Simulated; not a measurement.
## Unnamed-code run on a (100) slab of TiO2 (cut from a parent of space group no. 136; 12 atoms in the cell): self-consistent single point

Level of theory: PBE, PAW files (plane waves; the unnamed code).

Input:

Input for the unnamed code:
```yaml
# TiO2
crystal:
  lattice:
    - [4.576230, 0.000000, 0.000000]
    - [0.000000, 2.951120, 0.000000]
    - [0.000000, 0.000000, 22.648999]
  atoms:
    - { symbol: Ti, position: [0.000000, 0.000000, 0.449486] }
    - { symbol: Ti, position: [0.500000, 0.500000, 0.348462] }
    - { symbol: O, position: [0.305000, 0.000000, 0.309064] }
    - { symbol: O, position: [0.195000, 0.500000, 0.410089] }
    - { symbol: O, position: [0.805000, 0.500000, 0.488887] }
    - { symbol: O, position: [0.695000, 0.000000, 0.387862] }
    - { symbol: Ti, position: [0.000000, 0.000000, 0.651538] }
    - { symbol: Ti, position: [0.500000, 0.500000, 0.550510] }
    - { symbol: O, position: [0.305000, 0.000000, 0.511113] }
    - { symbol: O, position: [0.195000, 0.500000, 0.612138] }
    - { symbol: O, position: [0.805000, 0.500000, 0.690936] }
    - { symbol: O, position: [0.695000, 0.000000, 0.589911] }
basis:
  ecutwfc: 30.9 Ry
kpoints:
  mp_grid: { grid: [4, 7, 1] }
hamiltonian:
  xc: pbe
  pseudopotentials: { paw: { folder: ./paw }, kind: paw }
scf:
  occupations: { method: fermi_dirac, width: 0.0037 Ry }
output:
  forces: true
  eigenvalues: true
  stress: true
```

The program printed (abridged):

```
WARN the atoms were moved onto the symmetric positions of the space group found under crystal.symmetry.tolerance 1.0e-5 (fractional …
WARN dft: RAYON_NUM_THREADS=1 ignored (pool sized by the plan → 1); use --threads N
Pseudopotentials: kind: paw
Pseudopotential: Ti, paw, valence charge 12
Pseudopotential: O, paw, valence charge 6
Crystal: 12 atoms, lattice volume = 305.875 Å³
Basis set: ecut = 420.4159175005146 eV, 5941 PW (Γ), exchange–correlation on 64×40×320 points (8 copies of the dense FFT grid, shifted against one another)
Bands: 60, of which v1, the nominal top of the filled ones, is band 48 counted from 1 (47 counted from 0)
Symmetry: 4 space group operations
Space group: Pmn21 (ITA 31), of the structure as read, at distance tolerance 6.7e-5 Å
k-points: 12 of 28 (time reversal used)
Initial density: superposition of atomic densities (neutral atoms: chi_scale 0, normalization atom)
Initial wavefunctions: pseudopotential atomic-orbital guess
Eigensolver: davidson
Functional: x = pbe(κ = 0.804, μ = 0.2195149727645171), c = pbe(β = 0.06672455060314922)
SCF iter   1: F=—  HF=-14572.399057 eV  |F-HF|=—  |Δ(HF+E_count)|=         —  Δρ=1.60e-1  dr2=8.39e1  ethr=3.10e-3  ⟨swp⟩=6.1  Hψ=2709  notcnv=0
all-band conjugate gradients solve this SCF's bands
preconditioner: auto → Resta (q_TF=auto, 2.249 Å⁻¹)
SCF iter   2: F=—  HF=-14565.513320 eV  |F-HF|=—  |Δ(HF+E_count)|=    6.89e0  Δρ=2.23e-1  dr2=1.79e2  ethr=3.10e-3  ⟨swp⟩=4.2  Hψ=2050  notcnv=0  defer=64
preconditioner: auto → LDOS
SCF iter   3: F=—  HF=-14552.786484 eV  |F-HF|=—  |Δ(HF+E_count)|=    1.27e1  Δρ=3.02e-2  dr2=2.57e0  ethr=3.10e-3  ⟨swp⟩=4.2  Hψ=1919  notcnv=0  defer=10
SCF iter   4: F=—  HF=-14552.422233 eV  |F-HF|=—  |Δ(HF+E_count)|=   3.64e-1  Δρ=1.82e-2  dr2=1.28e0  ethr=2.68e-3  ⟨swp⟩=3.4  Hψ=1408  notcnv=0  defer=48
SCF iter   5: F=—  HF=-14552.508861 eV  |F-HF|=—  |Δ(HF+E_count)|=   8.66e-2  Δρ=1.95e-2  dr2=1.91e0  ethr=1.33e-3  ⟨swp⟩=3.6  Hψ=1588  notcnv=0  defer=61
SCF iter   6: F=—  HF=-14552.265893 eV  |F-HF|=—  |Δ(HF+E_count)|=   2.43e-1  Δρ=6.96e-3  dr2=1.89e-1  ethr=1.33e-3  ⟨swp⟩=2.7  Hψ=1080  notcnv=0  defer=41
SCF iter   7: F=—  HF=-14552.249286 eV  |F-HF|=—  |Δ(HF+E_count)|=   1.66e-2  Δρ=3.46e-3  dr2=6.70e-2  ethr=1.97e-4  ⟨swp⟩=3.2  Hψ=1048  notcnv=0  defer=45
SCF iter   8: F=—  HF=-14552.239527 eV  |F-HF|=—  |Δ(HF+E_count)|=   9.76e-3  Δρ=1.16e-3  dr2=5.00e-3  ethr=6.98e-5  ⟨swp⟩=3.2  Hψ=1114  notcnv=0  defer=45
SCF iter   9: F=—  HF=-14552.240188 eV  |F-HF|=—  |Δ(HF+E_count)|=   6.61e-4  Δρ=1.42e-3  dr2=6.65e-3  ethr=5.20e-6  ⟨swp⟩=2.6  Hψ=1401  notcnv=0  defer=50
SCF iter  10: F=—  HF=-14552.239706 eV  |F-HF|=—  |Δ(HF+E_count)|=   4.82e-4  Δρ=9.09e-4  dr2=3.81e-3  ethr=5.20e-6  ⟨swp⟩=2.0  Hψ=1096  notcnv=0  defer=50
SCF iter  11: F=—  HF=-14552.239059 eV  |F-HF|=—  |Δ(HF+E_count)|=   6.47e-4  Δρ=1.27e-4  dr2=3.51e-5  ethr=3.97e-6  ⟨swp⟩=2.0  Hψ=946  notcnv=0  defer=50
SCF iter  12: F=—  HF=-14552.239070 eV  |F-HF|=—  |Δ(HF+E_count)|=   1.06e-5  Δρ=1.08e-4  dr2=3.69e-5  ethr=3.66e-8  ⟨swp⟩=2.7  Hψ=1284  notcnv=0  defer=50
SCF iter  13: F=—  HF=-14552.239068 eV  |F-HF|=—  |Δ(HF+E_count)|=   2.39e-6  Δρ=1.64e-5  dr2=4.55e-7  ethr=3.66e-8  ⟨swp⟩=2.0  Hψ=984  notcnv=0  defer=50
SCF iter  14: F=—  HF=-14552.239068 eV  |F-HF|=—  |Δ(HF+E_count)|=   6.67e-7  Δρ=1.01e-5  dr2=3.88e-7  ethr=1.04e-10  ⟨swp⟩=14.6  Hψ=3756  notcnv=0
SCF iter  15: F=-14552.239068 eV  HF=-14552.239068 eV  |F-HF|=1.61e-8  |Δ(HF+E_count)|=   6.34e-8  Δρ=5.37e-6  dr2=9.19e-8  ethr=1.04e-10  ⟨swp⟩=3.0  Hψ=2512  notcnv=0
SCF 1 converged in 15 iterations: F = -14552.239068 eV  dr2 = 9.19e-8
SCF converged after 15 iterations
Free energy (F): -14552.239068 eV
Harris-Foulkes:  -14552.239068 eV  (|F-HF|=1.61e-8)
Internal energy: -14552.239068 eV  (E = F + TS)
E sigma→0 (E₀):  -14552.239068 eV
Fermi energy:    0.321604 eV
--- Per-component energies (eV) ---
  E_band       = -1690.254274
  E_kinetic    = 2458.251174
  E_local      = -88999.215018  (includes V_loc(G=0)·N_el)
  E_nonlocal   = 647.138659
  E_hartree    = 43270.983739
  E_xc         = -1038.568979
  E_vxc        = -1314.018749  (∫ρ·V_xc dr)
  E_paw        = -5459.325526  (= ΣΔE_a)
  E_vpaw       = -1024.403965  (= ΣTr[D̂ρ^β])
  E_aug_tail   = 0.005874  (compensation charges beyond the density's cutoff)
  E_ewald      = 34568.491010
  E_smearing   = -0.000000  (= −TS)
  E_closure    = 0.000000  (closes the sum)
  Σ components = -14552.239068   (vs F -14552.239068, Δ=0.00e0)
--- Forces (eV/Å), atoms counted from 1 ---
  atom   1  Ti    -0.17841274    -0.00000000    -0.05589748
  atom   2  Ti    -3.70420895    -0.00000000    -0.76685845
  atom   3  O      1.99625307    -0.00000000     0.63037797
  atom   4  O      0.60395882     0.00000000    -0.48994172
  atom   5  O      0.03802090    -0.00000000    -0.03153507
  atom   6  O      1.24440290     0.00000000     0.01259562
  atom   7  Ti    -3.70420895    -0.00000000     0.76685845
  atom   8  Ti    -0.17841274    -0.00000000     0.05589748
  atom   9  O      0.03802090    -0.00000000     0.03153507
  atom  10  O      1.24440290     0.00000000    -0.01259562
  atom  11  O      1.99625307    -0.00000000    -0.63037797
  atom  12  O      0.60395882     0.00000000     0.48994172
  max |Σ_I F_I| component: 2.80e-5 eV/Å
--- Stress (GPa, compression-positive) ---
        0.428125       0.000000      -0.000000
        0.000000      -0.927505       0.000000
       -0.000000       0.000000       0.988470
  P = ⅓ Tr σ = 0.1630 GPa (1.630 kbar)
  The stress holds the Pulay correction. Without it, at fixed plane waves, as pw.x and ABINIT print it: P = -0.0133 GPa
--- Band table (eV; the first three rows and the last of 12) ---
  k-point 0: bands = ["-57.4217", "-57.4127", "-57.1562", "-57.1562", "-33.7384", "-33.7378", "-33.6272", "-33.6263", "-33.5521", "-33.5333", "-33.5175", "-33.5173", "-33.3738", "-33.3732", "-33.1626", "-33.1626", "-18.6661", "-18.1311", "-17.5825", [...]
  k-point 1: bands = ["-57.4132", "-57.4051", "-57.1483", "-57.1483", "-33.7171", "-33.7154", "-33.6536", "-33.6370", "-33.6101", "-33.6090", "-33.5109", "-33.5101", "-33.3546", "-33.3544", "-33.2529", "-33.2528", "-18.4677", "-17.9747", "-17.4863", [...]
  k-point 2: bands = ["-57.3938", "-57.3882", "-57.1305", "-57.1305", "-33.8454", "-33.8354", "-33.6638", "-33.6628", "-33.6047", "-33.6025", "-33.4994", "-33.4989", "-33.4483", "-33.4471", "-33.3111", "-33.3111", "-18.0008", "-17.6977", "-17.4259", [...]
  k-point 11: bands = ["-57.3763", "-57.3763", "-57.1162", "-57.1162", "-33.9952", "-33.9952", "-33.6417", "-33.6417", "-33.6070", "-33.6070", "-33.5670", "-33.5670", "-33.4920", "-33.4920", "-33.2762", "-33.2762", "-17.6874", "-17.6874", [...]
```

The run converged in 15 iterations.

The starting cell has typed, rounded lattice constants, without a prior relaxation at this level. The slab is cut from that crystal, and its faces are unrelaxed. Its lattice was rescaled by up to half a per cent. Spin polarisation is off, though cut faces can carry moments; a gap of a slab can lie between surface states. Forces in this geometry exceed 1 eV/Å.
